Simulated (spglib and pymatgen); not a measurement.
Simulated powder pattern, Cu Kα1, λ = 1.54056 Å (kinematic, ideal powder, no thermal factors, no anomalous dispersion; the 14 strongest lines at most, above 1 %, up to 2θ = 90°):

| 2θ (°) | I/Imax (%) |
|---|---|
| 9.86 | 11 |
| 19.79 | 14 |
| 26.27 | 83 |
| 34.62 | 11 |
| 38.87 | 38 |
| 40.19 | 100 |
| 40.21 | 19 |
| 49.77 | 30 |
| 57.14 | 21 |
| 57.16 | 14 |
| 64.88 | 17 |
| 65.82 | 17 |
| 79.15 | 11 |
| 86.81 | 22 |

**Question.** To which candidate does the pattern belong?
A. HfCuSi, Pnma (No. 62), a = 6.4134 Å, b = 3.8699 Å, c = 7.2164 Å, α = β = γ = 90.00°
B. HfSiSe, P4/nmm, origin choice 1 (No. 129), a = b = 3.5592 Å, c = 8.7083 Å, α = β = γ = 90.00°
C. Cu2SiTe3, Cc (No. 9), a = 7.2275 Å, b = 12.5805 Å, c = 7.2458 Å, α = γ = 90.00°, β = 109.02°
D. HfCuSi2, P4/nmm, origin choice 1 (No. 129), a = b = 3.6614 Å, c = 8.9635 Å, α = β = γ = 90.00°

**Answer.** D, HfCuSi2, P4/nmm, origin choice 1 (No. 129), a = b = 3.6614 Å, c = 8.9635 Å, α = β = γ = 90.00°

Other candidates: Cu2SiTe3, DFT-relaxed, Materials Project mp-675120; HfSiSe, DFT-relaxed, Materials Project mp-13962; HfCuSi, DFT-relaxed, Materials Project mp-22489.

Coordinates from mp-20401 of the Materials Project (computed, not measured). Worked out with spglib and pymatgen to 0.01 Å.
